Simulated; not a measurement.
Input for the program: R-PBE0/def2-TZVPP on GeH4Se2 (SMILES [SeH][GeH2][SeH]), a point of a torsion scan.

Input for the program:
```yaml
crystal:
  periodic: [false, false, false]
  atoms:
    - {symbol: Se, position_ang: [-1.92654927, 0.84743393, -0.06113689]}
    - {symbol: Ge, position_ang: [-0.23906306, -0.77351768, 0.07277526]}
    - {symbol: Se, position_ang: [0.78451382, -0.93073648, 2.17708265]}
    - {symbol: H, position_ang: [-1.03865788, 1.92909701, 0.27751670]}
    - {symbol: H, position_ang: [0.86837729, -0.49987290, -0.92864025]}
    - {symbol: H, position_ang: [-0.89074320, -2.08771147, -0.31866607]}
    - {symbol: H, position_ang: [-0.46572532, -0.87774437, 2.88848196]}
basis:
  gaussian:
    orbitals: def2-TZVPP
hamiltonian:
  xc: {name: PBE0}
scf: {lower_state_search: off}
```

The head of its log:

```
WARN dft: RAYON_NUM_THREADS=1 ignored (pool sized by the plan → 1); use --threads N
Functional definition: PBE0
these checks for a lower state are left out or cut short: stability, starts, cluster_reference, orbital_swaps, neighbouring_geometries, increment
integrals: 0.15 GiB planned
1461 factors; their error is unknown
mean field: 1.38 GiB planned
mean field evaluation 1: about -187259.9134 eV, gradient 2.0e1 eV
mean field evaluation 2: about -187260.0799 eV, gradient 2.0e1 eV
```

Predict the final total energy.

-6881.7342 hartree.
